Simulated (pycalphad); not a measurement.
**Freezing of Al-Sn alloys with rising Sn**

Computed with pycalphad from the COST 507 light-alloy database (1999), at 1 atm. The database dates from 1999; later assessments differ in places, in temperatures and in the compounds included. Phase fractions are per mole of atoms.

Scheil-Gulliver runs (no diffusion in the solid, steps of 4 K) beside full equilibrium.

```tsv
alloy	liquidus (K)	Scheil, half solid (K)	Scheil, 80 % solid (K)	Scheil, invariant end (K)	liquid left at that end	equilibrium solidus (K)
Al-76.5Sn (wt.%)	854	703	at the invariant end	502	0.43	502
Al-85.21Sn (wt.%)	830	at the invariant end	at the invariant end	502	0.58	502
Al-96.16Sn (wt.%)	702	at the invariant end	at the invariant end	502	0.87	502
```
